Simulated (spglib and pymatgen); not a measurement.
```cif
data_Li4Mo4O16Rb4
_chemical_formula_sum 'Rb4 Li4 Mo4 O16'
_space_group_name_H-M_alt 'Cc'
_space_group_IT_number 9
_space_group_name_Hall 'C -2yc'
_cell_length_a 9.94245
_cell_length_b 5.80029
_cell_length_c 10.23334
_cell_angle_alpha 90.000
_cell_angle_beta 110.761
_cell_angle_gamma 90.000
loop_
_atom_site_label
_atom_site_type_symbol
_atom_site_symmetry_multiplicity
_atom_site_Wyckoff_symbol
_atom_site_fract_x
_atom_site_fract_y
_atom_site_fract_z
_atom_site_occupancy
Rb1 Rb 4 a 0.25262 0.22366 0.50229 1
Li1 Li 4 a 0.37454 0.24222 0.87240 1
Mo1 Mo 4 a 0.49951 0.24818 0.24811 1
O1 O 4 a 0.45672 0.54057 0.27707 1
O2 O 4 a 0.48881 0.21396 0.07016 1
O3 O 4 a 0.37351 0.05589 0.28154 1
O4 O 4 a 0.17920 0.68355 0.36342 1
```

### Question
Treat the ions as point charges Rb +1, Li +1, Mo +6, O -2: what are the Madelung potentials and the lattice sum per formula unit?

### Answer
Ewald energy -291.00 eV per RbLiMoO4 (-28077 kJ/mol). Potentials: Rb (4a) -10.01 V, Li (4a) -19.28 V, Mo (4a) -57.04 V, O (4a at 0.457, 0.541, 0.277) 26.39 V, O (4a at 0.489, 0.214, 0.070) 26.27 V, O (4a at 0.374, 0.056, 0.282) 26.31 V, O (4a at 0.179, 0.684, 0.363) 26.29 V (zero of potential: the cell average). This is the point-charge term alone, without repulsion, polarisation or covalency.

Coordinates from mp-556209 of the Materials Project (computed, not measured). Analysis: spglib and pymatgen, 0.01 Å.
